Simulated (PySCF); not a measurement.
Gas-phase reaction: 3 InCH3 + 6 H2 + C6H6 ⇌ 3 In(CH3)3

Computed with PySCF and rigid-rotor harmonic-oscillator thermochemistry at 1 bar. † marks an energy on the PBE0/def2-TZVP geometry and frequencies. MP2 and CCSD(T) freeze the core. All species are closed-shell singlets. In: scalar-relativistic def2 core potential, no spin-orbit coupling. InCH3: computed as isolated molecules; such fragments, hydroxides, amides, oligomers or adducts are transient or little studied in the gas. MP2 isn't extrapolated to the basis-set limit. CCSD(T) isn't extrapolated to the basis-set limit.

```
level              ΔH°(298 K), kJ
-----------------  --------------
BLYP/def2-TZVP†        (withheld)
CCSD(T)/def2-SVP†            -293
HF/def2-TZVP†                -271
MP2/def2-SVP†                -328
MP2/def2-TZVPP†        (withheld)
r2SCAN/def2-TZVP†      (withheld)
LDA/def2-TZVP†               -454
```

Problem. Complete the blanks.

Solution. 
- BLYP/def2-TZVP†, ΔH°(298 K), kJ: -153
- MP2/def2-TZVPP†, ΔH°(298 K), kJ: -348
- r2SCAN/def2-TZVP†, ΔH°(298 K), kJ: -336
